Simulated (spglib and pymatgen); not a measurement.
This cell was written in a non-standard basis with a shifted origin.

```yaml
crystal:
  lattice:
    - [5.38244, 5.38244, 0.00000]
    - [5.38244, 5.38244, 5.38244]
    - [0.00000, -5.38244, 0.00000]
  atoms:
    - { symbol: Ca, position: [0.71902, 0.20013, 0.65761] }
    - { symbol: Ca, position: [0.71902, 0.70013, 0.15761] }
    - { symbol: Ca, position: [0.21902, 0.20013, 0.65761] }
    - { symbol: P, position: [0.21902, 0.20013, 0.15761] }
    - { symbol: Sb, position: [0.21902, 0.70013, 0.15761] }
```

### Question
Determine the space group and list the independent atoms.

### Answer
Cubic, point group m-3m, Pearson symbol cP5, anti-perovskite structure; the primitive cell holds 5 atoms. Sites, in one of the equivalent choices of origin:

Space group Pm-3m (No. 221); a = b = c = 5.3824 Å, α = β = γ = 90.00°

```csv
atom,site,symmetry,x,y,z
Ca,3c,4/mm.m,0.0000,0.5000,0.5000
Sb,1a,m-3m,0.0000,0.0000,0.0000
P,1b,m-3m,0.5000,0.5000,0.5000
```

Structure: Materials Project mp-1013550, relaxed with DFT. By spglib and pymatgen, symprec 0.01 Å.
